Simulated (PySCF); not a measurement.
CH7FN2Si2, SMILES N1[Si@H](N)[Si@H](F)C1. Atoms are numbered in the order given.

```xyz
13

N      1.7442    -1.7580    -0.2137
Si     0.1754    -1.1128    -0.5173
N     -0.8563    -0.9792     0.8862
C     -1.3148     0.4027     1.1145
Si    -0.4177     1.1605    -0.4014
F      0.7372     2.2452     0.0289
H      2.2086    -2.3658    -0.8796
H      2.3947    -1.3292     0.4362
H     -0.3171    -1.9484    -1.6565
H     -1.1707    -1.7027     1.5280
H     -0.9709     0.8269     2.0775
H     -2.4153     0.5153     1.0750
H     -1.2982     1.8743    -1.3731
```
Charge 0, spin multiplicity 1.

Geometry optimised at B3LYP-D3(BJ)/def2-SVP. The structure was generated by enumeration; whether it is a known compound was not checked. Other conformers were not sampled.

Two levels are set side by side: PBE/pcSseg-1 (PySCF) and B3LYP/pcSseg-1 (PySCF). GIAO shifts against CFCl3 (¹⁹F), NH3 (¹⁵N), TMS (²⁹Si), TMS (¹H), TMS (¹³C) at the same level; non-relativistic, no solvent, atoms listed together averaged. Differences are taken from unrounded values.

| quantity | B3LYP | PBE | PBE minus B3LYP |
|---|---|---|---|
| δ(¹⁵N) of N1 (ppm) | 42.9 | 48.2 | 5.3 |
| δ(²⁹Si) of Si2 (ppm) | -15.5 | -16.6 | -1.1 |
| δ(¹⁵N) of N3 (ppm) | 66.6 | 72.6 | 5.9 |
| δ(¹³C) of C4 (ppm) | 45.3 | 47.0 | 1.7 |
| δ(²⁹Si) of Si5 (ppm) | 52.5 | 55.9 | 3.3 |
| δ(¹⁹F) of F6 (ppm) | -221.5 | -239.8 | -18.3 |
| δ(¹H) of H9 (ppm) | 5.33 | 5.66 | 0.34 |
| δ(¹H) of H10 (ppm) | 1.68 | 1.82 | 0.14 |
| δ(¹H) of H11, H12 (ppm) | 3.30 | 3.47 | 0.17 |
| δ(¹H) of H13 (ppm) | 6.11 | 6.50 | 0.39 |

Rough cost on one machine, each run with all the roots and properties that it gave: B3LYP against PBE within a factor of 2.
